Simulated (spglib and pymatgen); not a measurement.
Space group P-3 (No. 147); a = 6.3724 Å, b = 6.3724 Å, c = 6.5246 Å, α = 90.00°, β = 90.00°, γ = 120.00°

```json
[
 {"atom": "Eu", "site": "1b", "symmetry": "-3..", "x": "0.0000", "y": "0.0000", "z": "0.5000"},
 {"atom": "Re", "site": "2d", "symmetry": "3..", "x": "0.6667", "y": "0.3333", "z": "0.1977"},
 {"atom": "O", "site": "6g", "symmetry": "1", "x": "0.3685", "y": "0.2231", "z": "0.2870"},
 {"atom": "O", "site": "2d", "symmetry": "3..", "x": "0.3333", "y": "0.6667", "z": "0.0681"}
]
```

All Re atoms are moved by 0.15 Å along [010], the rest is kept.

Problem. Give the symmetry of the changed crystal and its independent sites.

Solution. Triclinic, point group 1 (order 1, from 6), Pearson symbol aP11. Sites in one of the equivalent settings:

Space group P1 (No. 1); a = b = 6.372 Å, c = 6.525 Å, α = β = 90.00°, γ = 120.00°

| atom | site | symmetry | x | y | z |
|---|---|---|---|---|---|
| Eu | 1a | 1 | 0.0000 | 0.0000 | 0.5000 |
| Re | 1a | 1 | 0.3333 | 0.6902 | 0.8023 |
| Re | 1a | 1 | 0.6667 | 0.3569 | 0.1977 |
| O | 1a | 1 | 0.2231 | 0.8547 | 0.7130 |
| O | 1a | 1 | 0.7769 | 0.1453 | 0.2870 |
| O | 1a | 1 | 0.1453 | 0.3684 | 0.7130 |
| O | 1a | 1 | 0.8547 | 0.6315 | 0.2870 |
| O | 1a | 1 | 0.6315 | 0.7769 | 0.7130 |
| O | 1a | 1 | 0.3684 | 0.2231 | 0.2870 |
| O | 1a | 1 | 0.3333 | 0.6667 | 0.0681 |
| O | 1a | 1 | 0.6667 | 0.3333 | 0.9319 |

Coordinates from mp-754760 of the Materials Project (computed, not measured). (spglib and pymatgen; tolerance 0.01 Å.)
